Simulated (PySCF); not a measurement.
Gas-phase reaction: SiI₄ + Si₂H₆ → 2 SiH₃I + SiI₂

Computed with PySCF and rigid-rotor harmonic-oscillator thermochemistry at 1 bar. † marks an energy on the PBE0/def2-TZVP geometry and frequencies; other levels use their own. MP2 freezes the core. All species are closed-shell singlets. B3LYP is the form with VWN-RPA correlation. I: scalar-relativistic def2 core potential, no spin-orbit coupling. MP2 isn't extrapolated to the basis-set limit.

```json
[
 {"level": "B3LYP/def2-TZVP†", "ΔH°(298 K), kJ": "___"},
 {"level": "BLYP/def2-TZVP†", "ΔH°(298 K), kJ": "___"},
 {"level": "HF/def2-TZVP†", "ΔH°(298 K), kJ": "79"},
 {"level": "M06-2X/def2-TZVP†", "ΔH°(298 K), kJ": "103"},
 {"level": "MP2/def2-TZVPP†", "ΔH°(298 K), kJ": "___"},
 {"level": "PBE/def2-SVP", "ΔH°(298 K), kJ": "___"},
 {"level": "PBE/def2-TZVP†", "ΔH°(298 K), kJ": "111"},
 {"level": "PBE0/def2-QZVP†", "ΔH°(298 K), kJ": "121"},
 {"level": "r2SCAN/def2-TZVP†", "ΔH°(298 K), kJ": "130"},
 {"level": "ωB97M-V/def2-TZVP†", "ΔH°(298 K), kJ": "118"},
 {"level": "ωB97X-V/def2-TZVP†", "ΔH°(298 K), kJ": "141"}
]
```

Q: Fill in the missing entries.

A: 
- B3LYP/def2-TZVP†, ΔH°(298 K), kJ: 84
- BLYP/def2-TZVP†, ΔH°(298 K), kJ: 67
- MP2/def2-TZVPP†, ΔH°(298 K), kJ: 146
- PBE/def2-SVP, ΔH°(298 K), kJ: 110
